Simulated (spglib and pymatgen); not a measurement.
This cell was written in a non-standard basis with a shifted origin.

```yaml
crystal:
  lattice:
    - [-1.67858, -10.33344, -2.25155]
    - [6.77687, -1.58857, 8.09925]
    - [-4.45670, -4.74319, 2.79873]
  atoms:
    - { symbol: Cs, position: [0.67940, 0.11630, 0.05708] }
    - { symbol: Cs, position: [0.12760, 0.88950, 0.61328] }
    - { symbol: Cs, position: [0.62760, 0.38950, 0.60888] }
    - { symbol: Cs, position: [0.17940, 0.61630, 0.06148] }
    - { symbol: Cu, position: [0.90350, 0.00290, 0.33518] }
    - { symbol: Cu, position: [0.15670, 0.24490, 0.81078] }
    - { symbol: Cu, position: [0.65670, 0.74490, 0.35318] }
    - { symbol: Cu, position: [0.15030, 0.26090, 0.31718] }
    - { symbol: Cu, position: [0.40350, 0.50290, 0.33518] }
    - { symbol: Cu, position: [0.65030, 0.76090, 0.85958] }
    - { symbol: F, position: [0.35640, 0.36450, 0.55668] }
    - { symbol: F, position: [0.82840, 0.89940, 0.62718] }
    - { symbol: F, position: [0.95060, 0.14130, 0.46248] }
    - { symbol: F, position: [0.84670, 0.58810, 0.11258] }
    - { symbol: F, position: [0.13360, 0.56940, 0.64948] }
    - { symbol: F, position: [0.17340, 0.93640, 0.10968] }
    - { symbol: F, position: [0.42300, 0.85850, 0.66608] }
    - { symbol: F, position: [0.16170, 0.32330, 0.04908] }
    - { symbol: F, position: [0.46030, 0.91770, 0.99898] }
    - { symbol: F, position: [0.64530, 0.68250, 0.62128] }
    - { symbol: F, position: [0.96030, 0.41770, 0.55778] }
    - { symbol: F, position: [0.63360, 0.06940, 0.56068] }
    - { symbol: F, position: [0.66170, 0.82330, 0.10488] }
    - { symbol: F, position: [0.32840, 0.39940, 0.19338] }
    - { symbol: F, position: [0.34670, 0.08810, 0.67138] }
    - { symbol: F, position: [0.88400, 0.64730, 0.70508] }
    - { symbol: F, position: [0.47860, 0.60640, 0.47698] }
    - { symbol: F, position: [0.85640, 0.86450, 0.20788] }
    - { symbol: F, position: [0.67340, 0.43640, 0.02088] }
    - { symbol: F, position: [0.92300, 0.35850, 0.96528] }
    - { symbol: F, position: [0.97860, 0.10640, 0.04318] }
    - { symbol: F, position: [0.45060, 0.64130, 0.11368] }
    - { symbol: F, position: [0.14530, 0.18250, 0.56548] }
    - { symbol: F, position: [0.38400, 0.14730, 0.00428] }
    - { symbol: Ti, position: [0.90350, 0.50290, 0.83518] }
    - { symbol: Ti, position: [0.40350, 0.00290, 0.83518] }
```

Problem. Determine the space group and list the independent atoms.

Solution. Monoclinic, point group 2/m, Pearson symbol mP36; the primitive cell holds 36 atoms. Sites, in one of the equivalent choices of origin:

Space group P2₁/c (No. 14); a = 8.0296 Å, b = 7.0847 Å, c = 12.3341 Å, α = 90.00°, β = 121.18°, γ = 90.00°

```tsv
atom	site	symmetry	x	y	z
Cs	4e	1	0.3375	0.9978	0.1134
Ti	2d	-1	0.5000	0.0000	0.5000
Cu	2c	-1	0.0000	0.0000	0.5000
Cu	4e	1	0.0112	0.7288	0.2580
F	4e	1	0.0913	0.6744	0.1384
F	4e	1	0.0284	0.2831	0.1035
F	4e	1	0.0622	0.4721	0.3204
F	4e	1	0.3361	0.1496	0.3556
F	4e	1	0.6420	0.2794	0.0852
F	4e	1	0.3364	0.4556	0.0665
```

Structure: Materials Project mp-1195388, relaxed with DFT. By spglib and pymatgen, symprec 0.01 Å.
